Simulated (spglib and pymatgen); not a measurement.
Space group Pnma (No. 62); a = 12.266 Å, b = 8.925 Å, c = 6.452 Å, α = 90.00°, β = 90.00°, γ = 90.00°

```tsv
atom	site	symmetry	x	y	z
Cs	4c	.m.	0.4228	0.2500	0.3585
Cs	8d	1	0.1452	0.5075	0.3189
P	4c	.m.	0.1130	0.2500	0.7289
O	8d	1	0.1064	0.1070	0.8648
O	4c	.m.	0.2218	0.2500	0.6056
O	4c	.m.	0.0170	0.2500	0.5712
```

Q: List the spots of the zero-order Laue zone for the beam along [211].

A: one of each Friedel pair, out to 0.66 1/Å (kinematic intensities, thin crystal, no double diffraction; above 0.5 % of the strongest):

```json
[
 {"hkl": "1 -1 -1", "g (1/Å)": "0.208", "d (Å)": "4.810", "I (%)": "8.5"},
 {"hkl": "1 0 -2", "g (1/Å)": "0.321", "d (Å)": "3.120", "I (%)": "100"},
 {"hkl": "1 -3 1", "g (1/Å)": "0.379", "d (Å)": "2.638", "I (%)": "17"},
 {"hkl": "0 2 -2", "g (1/Å)": "0.383", "d (Å)": "2.614", "I (%)": "22"},
 {"hkl": "2 -3 -1", "g (1/Å)": "0.404", "d (Å)": "2.472", "I (%)": "4.6"},
 {"hkl": "2 -2 -2", "g (1/Å)": "0.416", "d (Å)": "2.405", "I (%)": "4.4"},
 {"hkl": "1 1 -3", "g (1/Å)": "0.485", "d (Å)": "2.061", "I (%)": "2.9"},
 {"hkl": "2 -1 -3", "g (1/Å)": "0.505", "d (Å)": "1.979", "I (%)": "1.1"},
 {"hkl": "1 -4 2", "g (1/Å)": "0.551", "d (Å)": "1.815", "I (%)": "18"},
 {"hkl": "0 3 -3", "g (1/Å)": "0.574", "d (Å)": "1.743", "I (%)": "3.9"},
 {"hkl": "3 -4 -2", "g (1/Å)": "0.597", "d (Å)": "1.674", "I (%)": "19"},
 {"hkl": "2 -5 1", "g (1/Å)": "0.604", "d (Å)": "1.656", "I (%)": "3.6"},
 {"hkl": "3 -3 -3", "g (1/Å)": "0.624", "d (Å)": "1.603", "I (%)": "20"},
 {"hkl": "3 -5 -1", "g (1/Å)": "0.631", "d (Å)": "1.586", "I (%)": "3.5"},
 {"hkl": "2 0 -4", "g (1/Å)": "0.641", "d (Å)": "1.560", "I (%)": "1.3"},
 {"hkl": "1 2 -4", "g (1/Å)": "0.664", "d (Å)": "1.505", "I (%)": "19"}
]
```

The structure is the DFT-relaxed one (GGA, GGA+U or r2SCAN) of Materials Project entry mp-559808. (spglib and pymatgen; tolerance 0.01 Å.)
